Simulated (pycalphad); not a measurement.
Source of the numbers: pycalphad with the COST 507 light-alloy database (1999); pressure 1 atm. The data set is of 1999 and partly superseded. Amounts are mole fractions of atoms. Kinetics are ignored, which matters at the lower temperatures.

Problem. Give the equilibrium state of Mn-63.84Cr (wt.%) at 627 °C.

Solution. 
```
T = 900.00 K, P = 101325 Pa, N = 1 mol of atoms
G = -40045 J/mol, H = 13178 J/mol, S = 59.14 J/(mol K)  (SER reference)
chemical potentials (J/mol): Mn -48782, Cr -35361
phase             fraction      x(Mn)      x(Cr)
BCC_A2              0.8946     0.3165     0.6835
CR3MN5              0.1054     0.6250     0.3750
```

Problem. Give the equilibrium state of Mn-63.84Cr (wt.%) at 1627 °C.

Solution. LIQUID, fraction 0.511, with 54.3 Cr wt.%; BCC_A2, fraction 0.489, with 73.9 Cr wt.%.

Database names, with the compositions (at.%) that they take in these runs: CR3MN5: Mn 62 Cr 38. BCC_A2 is bcc.
